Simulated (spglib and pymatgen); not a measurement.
# HfCr₂ in P6₃/mmc

Space group P6₃/mmc (No. 194); a = 5.002 Å, b = 5.002 Å, c = 16.192 Å, α = 90.00°, β = 90.00°, γ = 120.00°

| atom | site | symmetry | x | y | z |
|---|---|---|---|---|---|
| Hf | 4e | 3m. | 0.0000 | 0.0000 | 0.0946 |
| Hf | 4f | 3m. | 0.6667 | 0.3333 | 0.1562 |
| Cr | 6g | .2/m. | 0.5000 | 0.5000 | 0.5000 |
| Cr | 4f | 3m. | 0.3333 | 0.6667 | 0.1231 |
| Cr | 6h | mm2 | 0.1650 | 0.3300 | 0.2500 |

All Cr atoms are moved by 0.15 Å along [010], the rest is kept.

Task: Which space group has the crystal after this change?

Result: Orthorhombic, point group mm2 (order 4, from 24), Pearson symbol oS48. (No energy is implied.) Sites in one of the equivalent settings:

Space group Ama2 (No. 40); a = 16.192 Å, b = 8.664 Å, c = 5.002 Å, α = β = γ = 90.00°

```json
[
 {"atom": "Hf", "site": "8c", "symmetry": "1", "x": "0.0946", "y": "0.0000", "z": "0.0000"},
 {"atom": "Hf", "site": "8c", "symmetry": "1", "x": "0.1562", "y": "0.3333", "z": "0.0000"},
 {"atom": "Cr", "site": "8c", "symmetry": "1", "x": "0.0000", "y": "0.2500", "z": "0.2800"},
 {"atom": "Cr", "site": "4a", "symmetry": "..2", "x": "0.0000", "y": "0.0000", "z": "0.5300"},
 {"atom": "Cr", "site": "8c", "symmetry": "1", "x": "0.1231", "y": "0.1667", "z": "0.5300"},
 {"atom": "Cr", "site": "4b", "symmetry": "m..", "x": "0.2500", "y": "0.0825", "z": "0.2775"},
 {"atom": "Cr", "site": "4b", "symmetry": "m..", "x": "0.2500", "y": "0.0825", "z": "0.7825"},
 {"atom": "Cr", "site": "4b", "symmetry": "m..", "x": "0.7500", "y": "0.1650", "z": "0.0300"}
]
```

Coordinates from mp-973904 of the Materials Project (computed, not measured). By spglib and pymatgen, symprec 0.01 Å.
